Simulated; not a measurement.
# What Cs3SeBr (built on the sites of a database entry of K3BrO) distorts into

Aim: this structure of Cs3SeBr (built on the sites of a database entry of K3BrO) is to be tested for unstable modes, and one is followed downhill.

Method: DFT PBE, scalar-relativistic, plane waves, norm-conserving pseudopotentials.

The structure was built from a prototype and need not be the compound's stable phase.

## Step 1: Starting point

The structure is cubic, space group Pm-3m (No. 221). Conventional cell: a = 6.877 Å, b = 6.877 Å, c = 6.877 Å, α = 90.00°, β = 90.00°, γ = 90.00°. Nearest to Cs lie 2 Se at 3.44 Å. Nearest to Br lie 12 Cs at 4.86 Å. Nearest to Se lie 6 Cs at 3.44 Å. Farther neighbours and most contacts between anions are not listed.

As a file:

```cif
data_structure
_symmetry_space_group_name_H-M 'P 1'
_symmetry_Int_Tables_number 1
_cell_length_a 6.8767
_cell_length_b 6.8767
_cell_length_c 6.8767
_cell_angle_alpha 90.000
_cell_angle_beta 90.000
_cell_angle_gamma 90.000
_cell_volume 325.19
loop_
_atom_site_label
_atom_site_type_symbol
_atom_site_fract_x
_atom_site_fract_y
_atom_site_fract_z
_atom_site_occupancy
Cs1 Cs 0.00000 0.00000 0.50000 1
Cs2 Cs 0.00000 0.50000 0.00000 1
Cs3 Cs 0.50000 0.00000 0.00000 1
Br4 Br 0.50000 0.50000 0.50000 1
Se5 Se 0.00000 0.00000 0.00000 1
```

## Step 2: Response at finite wavevector

The cell comes from relaxations at this level that are not shown. Stability and thermal properties need the whole zone. Linear response on a 2×2×2 q mesh gives force constants as far as a supercell of that size would, and the tensors from the zone-centre run are typed in so that the long-range dipole term is interpolated apart.

The input, input.yaml:

```yaml
crystal:
  lattice:
    - [6.8766895431, 0.0, 0.0]
    - [0.0, 6.8766895431, 0.0]
    - [0.0, 0.0, 6.8766895431]
  atoms:
    - { symbol: Cs, position: [0.0, 0.0, 0.5] }
    - { symbol: Cs, position: [0.0, 0.5, 0.0] }
    - { symbol: Cs, position: [0.5, 0.0, 0.0] }
    - { symbol: Br, position: [0.5, 0.5, 0.5] }
    - { symbol: Se, position: [0.0, 0.0, 0.0] }
kpoints:
  mp_grid: { grid: [4, 4, 4] }
hamiltonian:
  xc: pbe
  pseudopotentials: { kind: nc }
scf:
  occupations: { method: fixed }
output:
  eigenvalues: true
phonons:
  method: dfpt
  qmesh: [2, 2, 2]
  temperatures: { t_max: 1000, t_step: 50 }
  qpath:
    path:
      - [[0.0, 0.0, 0.0], [0.0, 0.5, 0.0], [0.5, 0.5, 0.0], [0.0, 0.0, 0.0], [0.5, 0.5, 0.5], [0.0, 0.5, 0.0]]
      - [[0.5, 0.5, 0.5], [0.5, 0.5, 0.0]]
    npoints: 10
  non_analytic_term:
    high_frequency_dielectric_tensor: [[2.7093, 0.0, 0.0], [0.0, 2.7093, 0.0], [0.0, 0.0, 2.7093]]
    born_effective_charges:
      - { species: Cs, tensor: [[0.9568, 0.0, 0.0], [0.0, 0.9568, 0.0], [0.0, 0.0, 1.7225]] }
      - { species: Cs, tensor: [[0.9568, 0.0, 0.0], [0.0, 1.7225, 0.0], [0.0, 0.0, 0.9568]] }
      - { species: Cs, tensor: [[1.7225, 0.0, 0.0], [0.0, 0.9568, 0.0], [0.0, 0.0, 0.9568]] }
      - { species: Br, tensor: [[-1.3272, 0.0, 0.0], [0.0, -1.3272, 0.0], [0.0, 0.0, -1.3272]] }
      - { species: Se, tensor: [[-2.3088, 0.0, 0.0], [0.0, -2.3088, 0.0], [0.0, 0.0, -2.3088]] }
    source: "zone-centre run at this cell"
```

Run with:

```bash
$ dft run input.yaml --threads 8 --pin off --max-ram 14336MiB --backend cpu --events-out ev --progress --plain --runs-dir out
```

Numbers of over 12 decimals in the logs are rounded to 6 here.

Output:

```text
Engine: dft, aarch64-unknown-linux-gnu
Pseudopotentials: kind: nc
Pseudopotential: Cs, nc, valence charge 9, recommended cutoff 680.284656 eV (normal), Cs.nc.paw
Pseudopotential: Br, nc, valence charge 7, recommended cutoff 625.861884 eV (normal), Br.nc.paw
Pseudopotential: Se, nc, valence charge 16, recommended cutoff 1170.089609 eV (normal), Se.nc.paw
Functional definition: PBE
  parameter kappa = 0.804
  parameter beta = 0.066725
  exchange = pbe_x(kappa = kappa, mu = beta*pi^2/3)
  correlation = pbe_c(beta = beta)
Crystal: 5 atoms, lattice volume = 325.191 Å³
Basis set: ecut = 1170.089609 eV, 29423 PW (Γ), exchange–correlation on 160×160×160 points (8 copies of the dense FFT grid, shifted against one another)
Bands: 30, of which v1, the nominal top of the filled ones, is band 25 counted from 1 (24 counted from 0)
Symmetry: 48 space group operations
k-points: 10 of 64
Non-local potential: Cs, projectors of the file, l = 0: 2, l = 1: 2, l = 2: 2, l = 3: 2
Non-local potential: Br, projectors of the file, l = 0: 2, l = 1: 2, l = 2: 2
Non-local potential: Se, projectors of the file, l = 0: 2, l = 1: 2, l = 2: 2
Initial density: superposition of atomic densities (chi_scale 0.1, normalization cell, long waves kept (reshape's long-wave potential 0.01 eV rms))
Initial wavefunctions: pseudopotential atomic-orbital guess
Functional: x = pbe(κ = 0.804, μ = 0.219515), c = pbe(β = 0.066725)
SCF iter   1: F=—  HF=-5747.598455 eV  |F-HF|=—  |Δ(HF+E_count)|=         —  Δρ=3.42e-2  dr2=7.05e0  ethr=3.10e-3  ⟨swp⟩=6.2  Hψ=1210  notcnv=0  defer=20
preconditioner: auto → Resta (q_TF=auto, 1.997 Å⁻¹)  ε∞=2.6  [insulator: Δε(μ)=0.880 eV  Ē_g=9.561 eV  n_scr=32 (ndim 8)  ℏωp=12.0 eV  f_vac=0.003  ε∞_Penn≈2.6]
SCF iter   2: F=—  HF=-5745.359187 eV  |F-HF|=—  |Δ(HF+E_count)|=    2.24e0  Δρ=1.08e-2  dr2=7.93e-1  ethr=3.10e-3  ⟨swp⟩=3.4  Hψ=733  notcnv=0  defer=16
SCF iter   3: F=—  HF=-5745.131427 eV  |F-HF|=—  |Δ(HF+E_count)|=   2.28e-1  Δρ=4.29e-3  dr2=2.11e-1  ethr=1.59e-3  ⟨swp⟩=3.3  Hψ=561  notcnv=0  defer=25
SCF iter   4: F=—  HF=-5745.111501 eV  |F-HF|=—  |Δ(HF+E_count)|=   1.99e-2  Δρ=1.83e-3  dr2=2.36e-2  ethr=4.21e-4  ⟨swp⟩=3.8  Hψ=573  notcnv=0  defer=24
SCF iter   5: F=—  HF=-5745.116478 eV  |F-HF|=—  |Δ(HF+E_count)|=   4.98e-3  Δρ=5.78e-4  dr2=1.80e-3  ethr=4.72e-5  ⟨swp⟩=3.3  Hψ=525  notcnv=0  defer=24
SCF iter   6: F=—  HF=-5745.119765 eV  |F-HF|=—  |Δ(HF+E_count)|=   3.29e-3  Δρ=1.02e-4  dr2=6.31e-5  ethr=3.61e-6  ⟨swp⟩=3.7  Hψ=507  notcnv=0  defer=24
SCF iter   7: F=—  HF=-5745.119971 eV  |F-HF|=—  |Δ(HF+E_count)|=   2.06e-4  Δρ=2.29e-5  dr2=4.41e-6  ethr=1.26e-7  ⟨swp⟩=2.3  Hψ=494  notcnv=0  defer=25
SCF iter   8: F=—  HF=-5745.119857 eV  |F-HF|=—  |Δ(HF+E_count)|=   1.14e-4  Δρ=4.76e-6  dr2=1.45e-7  ethr=8.81e-9  ⟨swp⟩=2.0  Hψ=481  notcnv=0  defer=24
SCF iter   9: F=—  HF=-5745.119857 eV  |F-HF|=—  |Δ(HF+E_count)|=   5.21e-7  Δρ=1.28e-6  dr2=1.04e-8  ethr=2.90e-10  ⟨swp⟩=2.2  Hψ=480  notcnv=0  defer=26
SCF iter  10: F=—  HF=-5745.119857 eV  |F-HF|=—  |Δ(HF+E_count)|=   1.40e-8  Δρ=2.34e-7  dr2=2.08e-10  ethr=2.08e-11  ⟨swp⟩=2.0  Hψ=481  notcnv=0  defer=26
SCF iter  11: F=—  HF=-5745.119857 eV  |F-HF|=—  |Δ(HF+E_count)|=  2.69e-10  Δρ=8.06e-8  dr2=4.28e-11  ethr=1.00e-12  ⟨swp⟩=2.9  Hψ=475  notcnv=0  defer=26
SCF iter  12: F=-5745.119857 eV  HF=-5745.119857 eV  |F-HF|=2.73e-12  |Δ(HF+E_count)|=  1.46e-11  Δρ=1.61e-8  dr2=8.76e-13  ethr=1.00e-12  ⟨swp⟩=21.2  Hψ=2700  notcnv=0
SCF 1 converged in 12 iterations: F = -5745.119857 eV  dr2 = 8.76e-13
NSCF: frozen V_eff on 10 k-points
NSCF: frozen V_eff on 27 k-points
DFPT response loops at q = (0, 0, 0) (fractional): preconditioner auto → none (the input reference at scf.mixing.eps_inf says where Resta's filter doesn't serve); β = 0.50; Broyden in place of MSR1
NSCF: frozen V_eff on 54 k-points
DFPT response loops at q = (0, 0, -0.5) (fractional): mixed as the last ones told, above
NSCF: frozen V_eff on 54 k-points
DFPT response loops at q = (0, -0.5, -0.5) (fractional): mixed as the last ones told, above
NSCF: frozen V_eff on 54 k-points
DFPT response loops at q = (-0.5, -0.5, -0.5) (fractional): mixed as the last ones told, above
SCF converged after 12 iterations
Free energy (F): -5745.119857 eV
Harris-Foulkes:  -5745.119857 eV  (|F-HF|=2.73e-12)
Internal energy: -5745.119857 eV  (E = F + TS)
E sigma→0 (E₀):  -5745.119857 eV
Fermi energy:    2.400270 eV
--- Per-component energies (eV) ---
  E_band       = -687.025205
  E_kinetic    = 2671.852177
  E_local      = -5718.752298  (includes V_loc(G=0)·N_el)
  E_nonlocal   = -902.728131
  E_hartree    = 2104.031765
  E_xc         = -1469.819742
  E_vxc        = -945.460499  (∫ρ·V_xc dr)
  E_ewald      = -2429.703628
  E_smearing   = -0.000000  (= −TS)
  E_closure    = -0.000000  (closes the sum)
  Σ components = -5745.119857   (vs F -5745.119857, Δ=0.00e0)
--- Band table (eV; the first three rows and the last of 10) ---
  k-point 0: bands = [... 21 lower, 0.4847, 2.4003, 2.4003, 2.4003, 3.5455, 5.0565, 5.0565, 5.4333, ... 1 higher]
  k-point 1: bands = [... 21 lower, 0.4763, 1.9147, 2.3532, 2.3532, 3.9383, 5.1437, 5.3512, 5.5376, ... 1 higher]
  k-point 2: bands = [... 21 lower, 0.4679, 1.5147, 2.3096, 2.3096, 4.6917, 4.8008, 5.6786, 5.8551, ... 1 higher]
  k-point 9: bands = [... 21 lower, 0.4559, 1.3456, 1.3456, 1.3456, 5.1891, 5.7050, 5.7050, 5.7050, ... 1 higher]
--- Phonons (Γ-DFPT): 4 representative perturbations + reference (Σ response iterations 9) ---
  ASR residual: 1.390e-4 → 0.000e0 eV/Å²; symmetrization residual: 5.746e-5 eV/Å²
  ASR residual per site (eV/Å²): 1.39e-4 1.39e-4 1.39e-4 5.23e-5 3.54e-5
  Γ frequencies (cm⁻¹): -37.50 -37.50 -37.50 -20.96 -20.96 -20.96 0.00 0.00 0.00 39.60 39.60 39.60 105.95 105.95 105.95
--- Phonons (arbitrary-q DFPT): 4 irreducible q on the 2×2×2 mesh ---
  q = [0.0000, 0.0000, 0.0000] (star 1, of the zone-centre solve; hermiticity 4.29e-5, symmetrization 2.16e-14): -37.50 -37.50 -37.50 -20.96 -20.96 -20.96 -0.00 0.00 0.00 39.60 39.60 39.60 105.95 105.95 105.95
  q = [0.0000, 0.0000, -0.5000] (star 3, 9 solved perturbations in 216 linear systems a pass and spin channel, the states on 27 of 64 k-point pairs; hermiticity 1.47e-5, symmetrization 4.07e-12, the responses' own estimated error 3.8e-4 eV/Å²): -33.42 -33.42 -18.73 -18.73 -17.52 16.31 16.31 24.12 27.32 33.31 33.31 87.74 106.48 106.48 109.57
  q = [0.0000, -0.5000, -0.5000] (star 3, 9 solved perturbations in 216 linear systems a pass and spin channel, the states on 27 of 64 k-point pairs; hermiticity 4.96e-5, symmetrization 6.68e-12, the responses' own estimated error 3.8e-4 eV/Å²): -35.76 -35.76 -28.68 -24.89 -15.24 -15.24 31.30 31.30 33.14 33.46 69.89 91.46 107.03 107.08 107.08
  q = [-0.5000, -0.5000, -0.5000] (star 1, 4 solved perturbations in 81 linear systems a pass and spin channel, the states on 27 of 64 k-point pairs; hermiticity 2.48e-6, symmetrization 3.20e-11, the responses' own estimated error 3.5e-4 eV/Å²): -37.10 -37.10 -37.10 -28.77 -28.77 -28.77 41.64 41.64 41.64 69.81 69.81 94.54 107.09 107.09 107.09
  sum rule: each row above includes the acoustic sum rule's correction from the zone centre's row sums; it moved no ω² by more than (0.53 cm⁻¹)²
  mesh force constants: q→R imaginary residual 4.54e-18; ASR residual 1.390e-4 → 0.000e0 eV/Å²; symmetrization residual 3.553e-15 eV/Å²
  interpolated dispersion: 63 rows × 15 modes
  density of states and harmonic sums: on the 10×10×10 q-mesh, interpolated from the force constants of a 2×2×2 supercell (with the dipole–dipole term of supplied tensors)
  largest difference from the sums on the solved wave vectors: F 1.50e-1 eV, S 1.91e-4 and C_V 4.10e-5 eV/K
  zero-point energy: 0.036871 eV/cell   skipped modes (ω ≤ 0): 313, of them read as no rigid motion or as one in doubt: 310 (5.521e0 modes/cell left out, lowest -37.50 cm⁻¹)   left out of the sums: 3.68e-1 of the cell's modes: C_V's classical limit lies that fraction below 3 k_B per atom; for a crystal, a wire or a layer, F and S can be off by more, and a phonons.interpolated_qmesh denser along its periods is the remedy for the sampling
```

The job ended after 6.5 min (8 threads of Arm Neoverse V2, shared host; peak memory 5.3 GiB; 50 min of CPU time).

This step gave:

| Item | Value |
| --- | --- |
| gap on the k-mesh | 1.145 eV |
| volume per atom | 65.04 Å³ |
| sum-rule residual before enforcement | 1.39e-4 eV/Å² |
| lowest frequency on the path | -37.50 cm⁻¹ |
| point group | m-3m |
| highest frequency on the path or at a solved wavevector | 128.2 cm⁻¹ |
| highest optical mode at the zone centre (no LO-TO term) | 106.0 cm⁻¹ |
| lowest optical zone-centre mode | -37.5 cm⁻¹ |
| lowest mode on the q mesh (acoustic modes at Γ apart) | -37.5 cm⁻¹ |

Frequencies (cm⁻¹) solved at each irreducible wavevector; negative means imaginary. Frequencies by wavevector, by row:

```tsv
q in reciprocal lattice units	star	mode 1	mode 2	mode 3	mode 4	mode 13	mode 14	mode 15
0 0 0	1	-37.5	-37.5	-37.5	-21	106	106	106
0 0 -0.5	3	-33.4	-33.4	-18.7	-18.7	106.5	106.5	109.6
0 -0.5 -0.5	3	-35.8	-35.8	-28.7	-24.9	107	107.1	107.1
-0.5 -0.5 -0.5	1	-37.1	-37.1	-37.1	-28.8	107.1	107.1	107.1
```

Interpolated from a 2×2×2 q mesh, with the LO-TO term (at Γ the limit along the path; where Γ stands inside the path, tables give the limit on arrival). Phonon branches along the path, in cm⁻¹:

```tsv
point	branch 1	branch 2	branch 3	branch 4	branch 12	branch 13	branch 14	branch 15
Γ	-38	-38	-21	-21	42	106	106	128
halfway	-36	-36	-20	-20	62	106	106	122
X	-33	-33	-19	-19	88	106	106	110
halfway	-35	-30	-29	-25	83	107	108	110
M	-36	-36	-29	-25	92	107	107	107
halfway	-36	-33	-24	-24	63	104	106	121
Γ	-38	-38	-21	-21	42	106	106	128
halfway	-35	-35	-25	-22	65	104	104	120
R	-37	-37	-37	-29	94	107	107	107
halfway	-35	-32	-32	-27	81	105	107	113
X	-33	-33	-19	-19	88	106	106	110
jump to R	-37	-37	-37	-29	94	107	107	107
halfway	-36	-36	-32	-29	88	107	107	109
M	-36	-36	-29	-25	92	107	107	107
```

Symmetry leaves 4 wavevectors to solve. The lowest mode among them, the acoustic zeros apart, lies at Γ and is imaginary, 37.5i cm⁻¹, so the energy falls along it.

## Step 3: The mode frozen in, largest atomic shift 0 Å

The mode followed lies at Γ with frequency 37.5i cm⁻¹ and is 3-fold degenerate, the softest among the wavevectors solved. At small amplitude the distorted cell has space group no. 99 by a symmetry search on the positions. The undistorted cell that holds it gives the zero of energy on the same k mesh.

input.yaml, the sections that differ from step 2:

```yaml
scf:
  occupations: { method: gaussian, width: 0.02 }
output:
  forces: true
  stress: true
  eigenvalues: true
# crystal, kpoints, hamiltonian: as in step 2
# phonons: removed
```

Output:

```text
[...]
Crystal: 5 atoms, lattice volume = 325.191 Å³
Basis set: ecut = 1170.089609 eV, 29423 PW (Γ), exchange–correlation on 160×160×160 points (8 copies of the dense FFT grid, shifted against one another)
Bands: 30, of which v1, the nominal top of the filled ones, is band 25 counted from 1 (24 counted from 0)
Symmetry: 48 space group operations
[...]
k-points: 10 of 64
[...]
P = ⅓ Tr σ = 0.0004 GPa (0.004 kbar)
--- Band table (eV; the first three rows and the last of 10) ---
  k-point 0: bands = [... 21 lower, 0.4848, 2.4002, 2.4002, 2.4002, 3.5455, 5.0564, 5.0564, 5.4333]
  k-point 1: bands = [... 21 lower, 0.4764, 1.9147, 2.3531, 2.3531, 3.9383, 5.1437, 5.3512, 5.5376]
  k-point 2: bands = [... 21 lower, 0.4680, 1.5147, 2.3095, 2.3095, 4.6917, 4.8007, 5.6786, 5.8550]
  k-point 9: bands = [... 21 lower, 0.4560, 1.3455, 1.3455, 1.3455, 5.1891, 5.7050, 5.7050, 5.7050]
[key lines of the parts left out:]
SCF converged after 9 iterations
Free energy (F): -5745.119857 eV
Fermi energy:    2.973047 eV
```

It took 3.4 s on 8 threads; peak memory 2.6 GiB.

Numbers from this step:

| Item | Value |
| --- | --- |
| pressure | 3.84e-4 GPa |
| energy from the undistorted cell | 0 meV/atom |

At this level the gap is 1.15 eV on the k-mesh of the self-consistent run, which can miss the band edges.

## Step 4: The mode frozen in, largest atomic shift 0.6 Å

The atoms are moved along the unstable eigenvector, the largest shift by 0.6 Å, with the cell fixed.

input.yaml, the sections that differ from step 3:

```yaml
crystal:
  lattice:
    - [6.8766895431, 0.0, 0.0]
    - [0.0, 6.8766895431, 0.0]
    - [0.0, 0.0, 6.8766895431]
  atoms:
    - { symbol: Cs, position: [0.0, 0.0333684957, 0.5] }
    - { symbol: Cs, position: [0.0, 0.4940689601, 0.0] }
    - { symbol: Cs, position: [0.5, 0.0333684957, 0.0] }
    - { symbol: Br, position: [0.5, 0.4127487149, 0.5] }
    - { symbol: Se, position: [0.0, -0.0140521937, 0.0] }
# kpoints, hamiltonian, scf, output: as in step 3
```

Output:

```text
[...]
Crystal: 5 atoms, lattice volume = 325.191 Å³
Basis set: ecut = 1170.089609 eV, 29423 PW (Γ), exchange–correlation on 160×160×160 points (8 copies of the dense FFT grid, shifted against one another)
Bands: 30, of which v1, the nominal top of the filled ones, is band 25 counted from 1 (24 counted from 0)
Symmetry: 8 space group operations
[...]
P = ⅓ Tr σ = -0.0086 GPa (-0.086 kbar)
--- Band table (eV; the first three rows and the last of 18) ---
  k-point 0: bands = [... 21 lower, 0.3710, 2.3874, 2.3874, 2.3974, 3.5735, 5.0406, 5.2698, 5.4579]
  k-point 1: bands = [... 21 lower, 0.3745, 1.9370, 2.3464, 2.3765, 3.9640, 5.1089, 5.4824, 5.5631]
  k-point 2: bands = [... 21 lower, 0.3776, 1.5748, 2.3081, 2.3372, 4.7258, 4.7427, 5.7096, 5.9061]
  k-point 17: bands = [... 21 lower, 0.3747, 1.3952, 1.4123, 1.4123, 5.1748, 5.6411, 5.7978, 5.7978]
[key lines of the parts left out:]
SCF converged after 9 iterations
Free energy (F): -5745.217372 eV
Fermi energy:    2.985454 eV
```

It took 7.5 s on 8 threads; peak memory 2.4 GiB.

Numbers from this step:

```
pressure                         : -0.008581 GPa
gap on the k-mesh                : 1.176 eV
energy from the undistorted cell : -19.50 meV/atom
```

The energy, extrapolated to zero smearing, is -19.50 meV/atom against the undistorted cell.

The run ends at a pressure of -0.01 GPa, with forces up to 0.18 eV/Å.

## Step 5: Energy along the mode, all amplitudes (two of the runs are shown above)

An imaginary frequency means negative curvature, so the energy should fall and then rise again as anharmonic terms take over.

Numbers from this step:

```yaml
depth_at_the_lowest_point_sampled: 19.50 meV/atom
largest_atomic_shift_at_that_point: 0.6 Å
```

Energy from the parent against largest atomic shift:

```tsv
largest atomic shift (Å)	energy from the parent (meV/atom)
0.000	0
0.040	-0.1
0.080	-0.401
0.140	-1.22
0.220	-2.98
0.320	-6.17
0.450	-11.7
0.600	-19.5
```

Displacement at unit largest shift by atom:

```tsv
atom	x (Å)	y (Å)	z (Å)	size
Cs1	0.00	0.38	0.00	0.38
Cs2	0.00	-0.07	0.00	0.07
Cs3	0.00	0.38	0.00	0.38
Br4	0.00	-1.00	0.00	1.00
Se5	0.00	-0.16	0.00	0.16
```

The lowest of the steps tried is the last one, at 0.6 Å, 19.5 meV/atom below the parent; the bottom of the well need not coincide with a step.

[end of part 1 of 3]

[Logs are printed without paths, hosts, clocks, repeated set-up lines and the standing remarks that a program may print on its own settings, such as how far it seeks lower states.]

[Hosts, paths, dates, database ids (printed as entryN), source tags and the programs' standing remarks are cut or masked in the printed files.]
